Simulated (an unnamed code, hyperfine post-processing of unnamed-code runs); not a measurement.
# Hyperfine shifts in Li2CrO3 from spin-polarised DFT

How far does Cr shift the 7Li and 17O resonances of Li2CrO3 at 320 K?

Method: DFT, PBEsol+U, plane-wave PAW, default files (PAW set soft_2), collinear spin, scalar-relativistic, in the unnamed code.

Most raw output is cut from this account.

### Step 1. Set-up

Symmetry: Cc, No. 9, monoclinic system. Conventional cell: a = 5.154 Å, b = 8.625 Å, c = 4.999 Å, α = 90.00°, β = 111.30°, γ = 90.00°. Cr has 6 O at 1.83 to 2.11 Å nearest. O has 2 Cr at 1.83 to 2.02 Å and 4 Li at 2.00 to 2.48 Å nearest. Nearest to O lie 2 Cr at 1.85 to 2.11 Å and 4 Li at 2.03 to 2.13 Å. O has 2 Cr at 1.93 to 1.96 Å and 4 Li at 2.01 to 2.15 Å nearest. Nearest to Li lie 6 O at 2.07 to 2.16 Å. Nearest to Li lie 6 O at 2.00 to 2.48 Å. Farther neighbours and most contacts between anions are not listed.

As a file:

```cif
data_structure
_symmetry_space_group_name_H-M 'Cc'
_symmetry_Int_Tables_number 9
_cell_length_a 5.1542
_cell_length_b 8.6247
_cell_length_c 4.9994
_cell_angle_alpha 90.000
_cell_angle_beta 111.304
_cell_angle_gamma 90.000
_cell_volume 207.06
loop_
_atom_site_label
_atom_site_type_symbol
_atom_site_symmetry_multiplicity
_atom_site_Wyckoff_symbol
_atom_site_fract_x
_atom_site_fract_y
_atom_site_fract_z
_atom_site_occupancy
Cr1 Cr 4 a 0.49730 0.40837 0.99369 1
O1 O 4 a 0.21993 0.93361 0.78323 1
O2 O 4 a 0.26593 0.25507 0.77305 1
O3 O 4 a 0.78810 0.07367 0.74966 1
Li1 Li 4 a 0.50862 0.75383 0.00816 1
Li2 Li 4 a 0.52132 0.08233 0.99441 1
```

The cell is a computed entry of the Materials Project; it need not be the form that is stable at ambient conditions. The atoms were relaxed beforehand at this level of theory at fixed cell, with all moments parallel.

### Step 2. Saturated spin state

With all Cr moments parallel, the spin density at each nucleus is that of the fully magnetised paramagnet. A Hubbard U holds the open shell closer to the ion than the plain functional does, which changes how much spin reaches the ligands.

Contents of input.yaml:

```yaml
crystal:
  lattice:
    - [2.577121, -4.312338, 0.0]
    - [2.577121, 4.312338, 0.0]
    - [-1.816349, 0.0, 4.657812]
  atoms:
    - { symbol: Cr, position: [0.0889298935, 0.9056687958, 0.9936934797], spin: 2.0 }
    - { symbol: Cr, position: [0.9056687958, 0.0889298935, 0.4936934797], spin: 2.0 }
    - { symbol: O, position: [0.2863247974, 0.1535431423, 0.7832312797] }
    - { symbol: O, position: [0.0108668927, 0.5209978033, 0.7730514798] }
    - { symbol: O, position: [0.1535431423, 0.2863247974, 0.2832312797] }
    - { symbol: O, position: [0.5209978033, 0.0108668927, 0.2730514798] }
    - { symbol: O, position: [0.7144320071, 0.8617648235, 0.7496583032] }
    - { symbol: O, position: [0.8617648235, 0.7144320071, 0.2496583032] }
    - { symbol: Li, position: [0.7547823197, 0.2624492631, 0.008157864] }
    - { symbol: Li, position: [0.4389867816, 0.6036524803, -0.0055924064] }
    - { symbol: Li, position: [0.6036524803, 0.4389867816, 0.4944075936] }
    - { symbol: Li, position: [0.2624492631, 0.7547823197, 0.508157864] }
magnetization:
  spin_polarized: true
kpoints:
  mp_grid: { grid: [5, 5, 5] }
scf:
  lower_state_search: "off"
  occupations: { method: fermi_dirac, width: 0.02 }
hamiltonian:
  xc: pbesol
  hubbard: [{ species: Cr, l: d, u_eff: 3.7 }]
output:
  efg:
    contact_densities: true
    quadrupole_moments_barn: { Cr: -0.15, O: -0.02558, Li: -0.0401 }
  forces: false
  write_density: true
  write_potential: true
  elf: true
  volumetric_format: npy
```

On the command line:

```console
$ dft run input.yaml --threads 4 --pin off --max-ram 8192MiB --backend cpu --events-out ev --progress --plain --runs-dir out
```

Wall time 20 s (4 threads of Intel Xeon 6975P-C (Granite Rapids), shared host); peak memory 0.78 GiB; 73 s of CPU time.

The cell holds 4.00 μB on 2 Cr, so S = 1.00. The contact field is B = (2μ₀/3) μB ρ_s, 7.769 T for 1 e/Å³, and A_iso = γB/(2πS) sums over all ions. The valence part leaves out the polarisation of the shells that the files keep in the core (H has none; for Li and Na most or all inner electrons count as valence):

```csv
site,atom,atoms in cell,links to Cr,field (T),valence part (T),A_iso (MHz)
Li(1),9,2,7 Cr through links of 88 to 96° (10) and 165 to 171° (2),-0.114,-0.114,-1.89
Li(2),10,2,"7 Cr through links of 85 to 93° (8), 94° (1), 108° (1) and 170° (2)",0.266,0.263,4.40
O(1),3,2,bonded to 2 Cr at 1.83 to 2.02 Å,-0.837,-2.67,4.83
O(2),4,2,bonded to 2 Cr at 1.85 to 2.11 Å,-1.00,-1.86,5.80
O(3),7,2,bonded to 2 Cr at 1.93 to 1.96 Å,-0.842,-1.47,4.86
```

Spin density in the ac plane of the conventional cell at fractional y = 0.074, with atoms of Cr and O and Li within 0.2 Å of it.

Values in e/Å³, 13 rows by 14 columns, each cell a mean:
```
 0.0  0.0  0.0  0.0  0.0  0.0  0.0  0.0  0.0  0.0  0.0  0.0  0.0  0.0
 0.0  0.0  0.0  0.0  0.0  0.0  0.0  0.0  0.0  0.0  0.0  0.0  0.0  0.0
 0.0  0.0  0.0  0.0  0.0  0.0  0.0  0.0  0.0  0.0 -0.1 -0.1 -0.1  0.0
 0.1  0.1  0.1  0.0  0.0  0.0  0.0  0.0  0.0  0.0  0.0 -0.1 -0.1  0.0
 0.4  0.4  0.2  0.1  0.0  0.0  0.0  0.0  0.0  0.0  0.0  0.0  0.0  0.1
 1.7  1.0  0.3  0.1  0.0  0.0  0.0  0.0  0.0  0.0  0.0  0.0  0.2  0.8
 2.5  0.8  0.1  0.0  0.0  0.0  0.0  0.0  0.0  0.0  0.0  0.2  0.9  2.2
 1.0  0.1  0.0 -0.1  0.0  0.0  0.0  0.0  0.0  0.0  0.0  0.2  0.8  1.4
 0.2  0.0 -0.1 -0.2  0.0  0.0  0.0  0.0  0.0  0.0  0.0  0.1  0.3  0.4
 0.0  0.0 -0.2 -0.2  0.0  0.0  0.0  0.0  0.0  0.0  0.0  0.0  0.1  0.1
 0.0  0.0 -0.1 -0.1  0.0  0.0  0.0  0.0  0.0  0.0  0.0  0.0  0.0  0.0
 0.0  0.0  0.0  0.0  0.0  0.0  0.0  0.0  0.0  0.0  0.0  0.0  0.0  0.0
 0.0  0.0  0.0  0.0  0.0  0.0  0.0  0.0  0.0  0.0  0.0  0.0  0.0  0.0
```
Columns run along a (5.2 Å), rows up along c (5.0 Å), edges of the conventional cell, whose origin can differ from the input's. Atoms in or near the plane, at fractional coordinates: Cr at (0.00, 0.49), O at (0.22, 0.28), O at (0.79, 0.75), Li at (0.52, 0.99).

### Step 3. One ion reversed at a time

Above the ordering point the moments are not free: their couplings set the Weiss constant, which scales every shift. Reversing one ion measures these couplings, and shows at once how much of each shift that ion sends.

input.yaml, as its differences from that of step 2:

```diff
@@ -6,4 +6,4 @@
   atoms:
-    - { symbol: Cr, position: [0.0889298935, 0.9056687958, 0.9936934797], spin: 2.0 }
-    - { symbol: Cr, position: [0.9056687958, 0.0889298935, 0.4936934797], spin: 2.0 }
+    - { symbol: Cr, position: [0.0889298935, 0.9056687958, 0.9936934797], spin: -1.8 }
+    - { symbol: Cr, position: [0.9056687958, 0.0889298935, 0.4936934797], spin: 1.8 }
     - { symbol: O, position: [0.2863247974, 0.1535431423, 0.7832312797] }
@@ -33,5 +33 @@
   forces: false
-  write_density: true
-  write_potential: true
-  elf: true
-  volumetric_format: npy
```

The job ended after 36 s (4 threads; peak memory 0.99 GiB).

The parallel state has -10878.4635 eV at zero smearing. Each flip reverses one ion with all its periodic images. It gives an energy and, by half the change of the contact field, the share of that set of ions in each shift at 320 K (ppm; atoms of one site can get unlike shares):

| atom reversed | energy (eV) | change (meV) | Li(1) | Li(2) | O(1) | O(2) | O(3) |
| --- | --- | --- | --- | --- | --- | --- | --- |
| Cr1 | -10878.3919 | 71.6 | -280 / -40 | 315 / 429 | -1360 / -978 | -2050 / -756 | -1370 / -986 |

In mean-field theory Θ = ΔE (S + 1) / (6 S k_B): Θ = 277 K. Couplings between an ion and its own images are missing, but in this cell they lie beyond the nearest magnetic neighbours. Θ = 0 is used for the shifts.

### Step 4. The ladder of functionals

Spin transfer to the ligands hangs on how far the functional delocalises the open shell, so other levels show how much the fields depend on it.

Contact fields (T) with all moments parallel; times on 4 threads of Intel Xeon 6975P-C (Granite Rapids), shared host. Each level takes the cutoff that its files ask for.

```
              level  moment (μB)  time    Li(1)  Li(2)     O(1)    O(2)     O(3)
PBEsol +U Cr 3.7 eV         4.00  20 s   -0.114  0.266   -0.837   -1.00   -0.842
  r2SCAN +U Cr 2 eV         4.00  49 s   -0.110  0.223   -0.655  -0.207   0.0391
PBEsol (gap closed)         4.00  14 s  -0.0610  0.156  -0.0802  0.0973  -0.0907
```

### Step 5. Scaling to the paramagnet

The shift is δ = B · g μB (S + 1) / (3 k_B (T − Θ)) with g = 2; at 320 K and Θ = 0 K one tesla gives 2799 ppm. The anisotropy is a sum over point dipoles on the Cr ions, scaled alike; on atoms bound to Cr, spin in their own p shell adds an anisotropy that this leaves out.

```
 site  nucleus  δ_iso (ppm)  reduced anisotropy (ppm)  asymmetry
Li(1)      7Li         -319                      -291       0.46
Li(2)      7Li          744                       526       0.67
 O(1)      17O        -2340                     -1400       0.69
 O(2)      17O        -2810                      2600       0.08
 O(3)      17O        -2360                     -1340       0.44
```

The reduced anisotropy is δ_zz − δ_iso, with zz the principal value farthest from δ_iso. The Weiss constant adds its own doubt: exchange couplings from semilocal functionals with a U can miss even their sign, and a Θ lower by 100 K would lower every shift by 24 %.

7Li MAS at 11.7 T (193.6 MHz), 60 kHz, 320 K; contact and dipolar shift alone, no orbital or quadrupolar part; lines under 1.5 % of the strongest are left out. NMR lines, with heights relative to the strongest:

```csv
position (ppm),label,intensity
-629.4,Li(1) -1,5.9
-319.5,Li(1) centre,100
-9.6,Li(1) +1,7.2
124.6,Li(2) -2,2.8
434.5,Li(2) -1,20
744.3,Li(2) centre,70
1054.2,Li(2) +1,16
1364.1,Li(2) +2,4.7
```

17O MAS at 11.7 T (67.6 MHz), 60 kHz, 320 K; contact and dipolar shift alone, no orbital or quadrupolar part; lines under 1.5 % of the strongest are left out. Lines of the NMR spectrum (strongest = 100):

| position (ppm) | label | intensity |
| --- | --- | --- |
| -4586.8 | O(2) -2 | 8.8 |
| -4131.9 | O(3) -2 | 4.8 |
| -4118.1 | O(1) -2 | 5.0 |
| -3698.7 | O(2) -1 | 50 |
| -3243.8 | O(3) -1 | 15 |
| -3230.0 | O(1) -1 | 18 |
| -2810.6 | O(2) centre | 43 |
| -2355.7 | O(3) centre | 100 |
| -2341.9 | O(1) centre | 94 |
| -1922.5 | O(2) +1 | 18 |
| -1467.6 | O(3) +1 | 21 |
| -1453.8 | O(1) +1 | 23 |
| -1034.3 | O(2) +2 | 18 |
| -579.5 | O(3) +2 | 2.0 |
| -565.7 | O(1) +2 | 3.1 |
| -146.2 | O(2) +3 | 4.1 |

### Step 6. A run that failed

One trial run was spoilt on purpose (an unknown element).

input.yaml, as its differences from that of step 3:

```diff
@@ -6,4 +6,4 @@
   atoms:
-    - { symbol: Cr, position: [0.0889298935, 0.9056687958, 0.9936934797], spin: -1.8 }
-    - { symbol: Cr, position: [0.9056687958, 0.0889298935, 0.4936934797], spin: 1.8 }
+    - { symbol: CRx, position: [0.0889298935, 0.9056687958, 0.9936934797], spin: 2.0 }
+    - { symbol: Cr, position: [0.9056687958, 0.0889298935, 0.4936934797], spin: 2.0 }
     - { symbol: O, position: [0.2863247974, 0.1535431423, 0.7832312797] }
@@ -25,2 +25,3 @@
   occupations: { method: fermi_dirac, width: 0.02 }
+  max_iter: 100
 hamiltonian:
@@ -32,2 +33,2 @@
     quadrupole_moments_barn: { Cr: -0.15, O: -0.02558, Li: -0.0401 }
-  forces: false
+  forces: true
```

Elapsed: 0.03 s, on 4 threads; peak memory 0.032 GiB.

The program refused it. It gives no fields.

### Step 7. Results

| Quantity | Value |
| --- | --- |
| spin of Cr | 1.00 |
| Weiss constant, mean field (rough, not used) | 277 K |
| 7Li contact shift at 320 K, Θ = 0 K | -319, 744 ppm |
| 17O contact shift at 320 K, Θ = 0 K | -2340, -2810, -2360 ppm |

**Reading.** At 320 K the Cr moments shift 7Li on Li(1) by -319 ppm, 7Li on Li(2) by 744 ppm, 17O on O(1) by -2340 ppm, 17O on O(2) by -2810 ppm and 17O on O(3) by -2360 ppm, scaled with a pure Curie law. No measured Weiss constant is at hand, and the one from single flips is too rough to scale with, so the shifts are given for a pure Curie law; the couplings found are strong, so their size is uncertain by a factor of two or more. Over the levels shown that keep the moment and carry no mark, the field at Li(1) runs from -0.114 T (PBEsol +U Cr 3.7 eV) to -0.110 T (r2SCAN +U Cr 2 eV); among the sites in the table it changes sign at O(3). On O(3) the levels differ even in sign, so neither size nor sign of that shift is settled. 1 further run of this session (trial settings, or flips that did not finish) is not shown. The shift of Li(1) is negative: the spin density at the nucleus is opposite to the Cr moments, the mark of spin polarisation outweighing delocalisation. All this holds only well above the ordering temperature and the strongest exchange, neither of which is computed. The orbital (chemical) shift and the pseudocontact shift from g anisotropy are not included. For anions bound to the magnetic ion the point-dipole anisotropy lacks the spin in their own p orbitals, and their lines are broad and relax fast. On O(1), O(2) and O(3) total and valence fields differ by over a quarter of the total (by up to 2.2 times the total); that core part hangs on the functional and on the program's treatment of the cores, and where it exceeds the total neither size nor sign of the shift is settled. The dipole sum is for a spherical crystallite; bulk susceptibility, which broadens real lines, and quadrupolar couplings are left out.

[Logs are printed without paths, hosts, clocks, repeated set-up lines and the standing remarks that a program may print on its own settings, such as how far it seeks lower states.]

[Hosts, paths, dates, database ids (printed as entryN), source tags and the programs' standing remarks are cut or masked in the printed files.]
